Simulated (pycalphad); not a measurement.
An equivalent pycalphad script:

```python
from pycalphad import Database, equilibrium, calculate, variables as v
import numpy as np
db = Database('COST507.tdb')
comps = ['AL', 'MN', 'MG', 'VA']
phases = ['AL11MN4', 'AL12MN', 'AL4MN', 'AL6MN', 'AL8MN5_D810', 'ALMGMN_T', 'ALMG_BETA', 'ALMG_EPS', 'ALMG_GAMMA', 'BCC_A2', 'CBCC_A12', 'CUB_A13', 'FCC_A1', 'HCP_A3', 'LIQUID']
eq = equilibrium(db, comps, phases, {v.X('MN'): 0.0509, v.X('MG'): 0.0578, v.T: np.arange(1650, 349, -25), v.P: 101325, v.N: 1}, output=['HM', 'SM'])
```

All values are pycalphad results on the COST 507 light-alloy database (1999) (1 atm), not direct measurements. No gas phase is included, though pure Mg would boil below 1650 K. The data set is of 1999 and partly superseded. Amounts are mole fractions of atoms. Kinetics are ignored, which matters at the lower temperatures.

Results at three of the temperatures:

```
T = 1375.00 K, P = 101325 Pa, N = 1 mol of atoms
G = -78887 J/mol, H = 39692 J/mol, S = 86.24 J/(mol K)  (SER reference)
chemical potentials (J/mol): Al -73900, Mn -133451, Mg -107735
phase             fraction      x(Al)      x(Mn)      x(Mg)
LIQUID              1.0000     0.8913     0.0509     0.0578
```

```
T = 1150.00 K, P = 101325 Pa, N = 1 mol of atoms
G = -60117 J/mol, H = 32390 J/mol, S = 80.44 J/(mol K)  (SER reference)
chemical potentials (J/mol): Al -55506, Mn -113174, Mg -84491
phase             fraction      x(Al)      x(Mn)      x(Mg)
LIQUID              1.0000     0.8913     0.0509     0.0578
```

```
T = 1125.00 K, P = 101325 Pa, N = 1 mol of atoms
G = -58115 J/mol, H = 31581 J/mol, S = 79.73 J/(mol K)  (SER reference)
chemical potentials (J/mol): Al -53544, Mn -111029, Mg -81996
phase             fraction      x(Al)      x(Mn)      x(Mg)
LIQUID              1.0000     0.8913     0.0509     0.0578
```

Changes of the phase set, refined by bisection:

```
T (K)                  phases above                 phases below
-------  --------------------------  ---------------------------
1094.2                       LIQUID               AL4MN + LIQUID
953.5                AL4MN + LIQUID       AL4MN + AL6MN + LIQUID
950.1        AL4MN + AL6MN + LIQUID               AL6MN + LIQUID
891.6                AL6MN + LIQUID      AL6MN + FCC_A1 + LIQUID
805.2       AL6MN + FCC_A1 + LIQUID               AL6MN + FCC_A1
601.5                AL6MN + FCC_A1   AL6MN + ALMG_BETA + FCC_A1
441 ± 1  AL6MN + ALMG_BETA + FCC_A1  AL12MN + ALMG_BETA + FCC_A1
```

Database names, with the compositions (at.%) that they take in these runs: AL4MN: Al 80 Mn 20; AL6MN: Al 86 Mn 14; ALMG_BETA: Al 61 Mg 39; AL12MN: Al 92 Mn 8. FCC_A1 is fcc.
